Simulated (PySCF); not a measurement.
Gas-phase reaction: Sn(CH3)4 → SnH2 + C4H10 (n-butane)

Method: PySCF energies plus ideal-gas RRHO corrections (1 bar). S°(298 K) at PBE0/def2-TZVP differs from the NASA 1993 table for C4H10 (n-butane) (-9 J/mol/K); whether the harmonic model or the table's entry is off was not settled. † marks an energy on the PBE0/def2-TZVP geometry and frequencies; other levels use their own. MP2 freezes the core. All species are closed-shell singlets. B3LYP is the form with VWN-RPA correlation. Sn: scalar-relativistic def2 core potential, no spin-orbit coupling. SnH2: computed as isolated molecules; such fragments, hydroxides, amides, oligomers or adducts are transient or little studied in the gas. MP2 isn't extrapolated to the basis-set limit; its ΔH°(298 K) is 101.1 kJ in def2-SVP and 157.9 kJ in def2-TZVPP. The harmonic model lacks anharmonicity and excited electronic states, which grow with temperature; levels with a mode under 35 cm⁻¹ are left out. Internal rotation in Sn(CH3)4, C4H10 (n-butane) is treated as a harmonic vibration of one conformer, which makes the entropy rough.

ΔH° and ΔS° at 298 K: B3LYP/def2-TZVP† 91 kJ, 119 J/K; HF/def2-TZVP† 75 kJ, 119 J/K; M06-2X/def2-TZVP† 136 kJ, 119 J/K; MP2/def2-TZVPP† 158 kJ, 119 J/K; PBE/def2-SVP 78 kJ, 114 J/K; PBE/def2-TZVP† 110 kJ, 119 J/K.

### Question
With the heat capacities included, give log10 K (1 bar) at 500, 600, 1000, 1400, 1600 K from B3LYP/def2-TZVP†, HF/def2-TZVP†, M06-2X/def2-TZVP†, MP2/def2-TZVPP†, PBE/def2-SVP, PBE/def2-TZVP†.

### Answer
| T (K) | B3LYP/def2-TZVP† | HF/def2-TZVP† | M06-2X/def2-TZVP† | MP2/def2-TZVPP† | PBE/def2-SVP | PBE/def2-TZVP† |
|---|---|---|---|---|---|---|
| 500 | -3.5 | -1.8 | -8.2 | -10.5 | -2.4 | -5.5 |
| 600 | -2.0 | -0.7 | -6.0 | -7.9 | -1.2 | -3.7 |
| 1000 | 0.7 | 1.5 | -1.7 | -2.8 | 1.1 | -0.3 |
| 1400 | 1.8 | 2.3 | 0.1 | -0.7 | 2.0 | 1.1 |
| 1600 | 2.1 | 2.6 | 0.6 | -0.1 | 2.2 | 1.5 |
